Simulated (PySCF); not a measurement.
Gas-phase reaction: 2 VF₅ + O₂ ⇌ 2 VOF₃ + 4 F

Method: PySCF energies (xtb for GFN2) plus ideal-gas RRHO corrections (1 bar). † marks an energy on the PBE0/def2-TZVP geometry and frequencies; other levels use their own. 6-31G* has spherical d functions here. Open shells (unrestricted): O₂ (multiplicity 3), F (multiplicity 2, electronic degeneracy 6); the rest are closed-shell singlets. GFN2 has no spin-polarisation term. Spin-orbit splitting is ignored; it lowers the true energy and changes the entropy of F. B3LYP is the form with VWN-RPA correlation. The harmonic model lacks anharmonicity and excited electronic states, which grow with temperature; levels with a mode under 35 cm⁻¹ are left out. Soft modes under 120 cm⁻¹ make the harmonic entropy rough for VF₅.

```
level              ΔE electronic, kJ  ΔH°(298 K), kJ  ΔS°(298 K), J/K  ΔG°(1600 K), kJ
-----------------  -----------------  --------------  ---------------  ---------------
B3LYP/def2-TZVP†                 852             842              394              206
GFN2-xTB                        1015            1007              398              367
HF/6-31G*                        298             287              400             -361
M06-2X/def2-TZVP†                810             800              394              164
PBE/def2-TZVP†                   997             987              394              351
PBE0/def2-TZVP                   844             834              394              198
```
ΔH° is lowest at HF/6-31G* and highest at GFN2-xTB. No reference value is set beside these.
